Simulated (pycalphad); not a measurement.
Source of the numbers: pycalphad with the COST 507 light-alloy database (1999); pressure 1 atm. These are 1990s assessments: newer ones move some temperatures and phases. Diffusion is slow at the low end, where real alloys seldom reach equilibrium.

**Al-2.926Mg-20.95Cu (wt.%): equilibrium cooling sequence**

```tsv
T (°C)	phases above	phases below
583.0	liquid	fcc + liquid
525.2	fcc + liquid	ALCU_THETA + fcc + liquid
502.8	ALCU_THETA + fcc + liquid	ALCU_THETA + fcc + SPHASE
```

Changes were sought between steps of 20 K, so a narrower field can be missed.

Database names, with the compositions (at.%) that they take in these runs: ALCU_THETA: Al 67 Cu 32; SPHASE: Al 50 Mg 25 Cu 25.
